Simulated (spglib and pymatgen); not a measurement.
```cif
data_I20Pr4Rb8
_chemical_formula_sum 'Rb8 Pr4 I20'
_space_group_name_H-M_alt 'Pnma'
_space_group_IT_number 62
_space_group_name_Hall '-P 2ac 2n'
_cell_length_a 14.81050
_cell_length_b 10.06650
_cell_length_c 9.34753
_cell_angle_alpha 90.000
_cell_angle_beta 90.000
_cell_angle_gamma 90.000
loop_
_space_group_symop_operation_xyz
  'x, y, z'
  '-x, -y, -z'
  '-x+1/2, -y, z+1/2'
  'x+1/2, y, -z+1/2'
  'x+1/2, -y+1/2, -z+1/2'
  '-x+1/2, y+1/2, z+1/2'
  '-x, y+1/2, -z'
  'x, -y+1/2, z'
loop_
_atom_site_label
_atom_site_type_symbol
_atom_site_symmetry_multiplicity
_atom_site_Wyckoff_symbol
_atom_site_fract_x
_atom_site_fract_y
_atom_site_fract_z
_atom_site_occupancy
Rb1 Rb 8 d 0.17293 0.00322 0.94100 1
Pr1 Pr 4 c 0.00576 0.25000 0.42149 1
I1 I 4 c 0.17990 0.25000 0.62431 1
I2 I 8 d 0.07438 0.54550 0.33210 1
I3 I 4 c 0.00934 0.25000 0.07462 1
I4 I 4 c 0.29601 0.25000 0.15778 1
```

Task: Do the factor-group analysis of the Γ-point phonons.

Result: Point group mmm, 32 atoms in the primitive cell, 96 modes. Γ = 14Ag + 10B1g + 14B2g + 10B3g + 10Au + 14B1u + 10B2u + 14B3u. Acoustic: B1u + B2u + B3u. IR active: 13B1u + 9B2u + 13B3u. Raman active: 14Ag + 10B1g + 14B2g + 10B3g. Silent: 10Au. (Labels as in phonopy's character tables, standard setting.)

The structure is the DFT-relaxed one (GGA, GGA+U or r2SCAN) of Materials Project entry mp-1209562. Analysis: spglib and pymatgen, 0.01 Å.
